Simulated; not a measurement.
Potential energy surface of H2B, doublet: symmetric bend, bond length relaxed. Scanned: H-B-H angle. Other coordinates (B-H bond length) were minimised at PBE0/def2-TZVP.

Levels: NEVPT4(SD)/def2-SVP = FIC NEVPT4(SD) on CASSCF(5,6)/def2-SVP, frozen core; UKS-PBE0/def2-SVP = unnamed code with unrestricted PBE0/def2-SVP; FCI/def2-SVP = unnamed code with full CI/def2-SVP, frozen core.

Energies relative to the lowest point of each profile, in kJ/mol:

```json
[
 {"a / °": "169.77", "NEVPT4(SD)/def2-SVP": "34.1", "UKS-PBE0/def2-SVP": "26.9"},
 {"a / °": "158.05", "NEVPT4(SD)/def2-SVP": "22.6", "UKS-PBE0/def2-SVP": "18.2"},
 {"a / °": "151.08", "NEVPT4(SD)/def2-SVP": "14.8", "UKS-PBE0/def2-SVP": "11.9"},
 {"a / °": "141.44", "NEVPT4(SD)/def2-SVP": "5.3", "UKS-PBE0/def2-SVP": "4.3"},
 {"a / °": "131.08", "NEVPT4(SD)/def2-SVP": "0.0", "UKS-PBE0/def2-SVP": "0.0"},
 {"a / °": "118.78", "NEVPT4(SD)/def2-SVP": "3.5", "UKS-PBE0/def2-SVP": "3.5"},
 {"a / °": "110.41", "NEVPT4(SD)/def2-SVP": "13.4", "UKS-PBE0/def2-SVP": "12.8"},
 {"a / °": "98.28", "NEVPT4(SD)/def2-SVP": "40.2", "UKS-PBE0/def2-SVP": "38.1"},
 {"a / °": "87.57", "NEVPT4(SD)/def2-SVP": "77.5", "UKS-PBE0/def2-SVP": "73.7"},
 {"a / °": "79.42", "NEVPT4(SD)/def2-SVP": "115.3", "UKS-PBE0/def2-SVP": "110.1"},
 {"a / °": "69.73", "NEVPT4(SD)/def2-SVP": "171.6", "UKS-PBE0/def2-SVP": "164.8"},
 {"a / °": "60", "NEVPT4(SD)/def2-SVP": "242.0", "UKS-PBE0/def2-SVP": "232.9"}
]
```

Q: What does FCI/def2-SVP give at the same points?

A: 169.77: 34.9; 158.05: 23.1; 151.08: 15.1; 141.44: 5.5; 131.08: 0.0; 118.78: 3.2; 110.41: 12.9; 98.28: 39.5; 87.57: 76.6; 79.42: 114.3; 69.73: 170.4; 60: 240.6 (kJ/mol).

The scan ran from 180.0 to 60.0; beyond the range shown the relaxed coordinates jump or full CI changes its symmetry label.
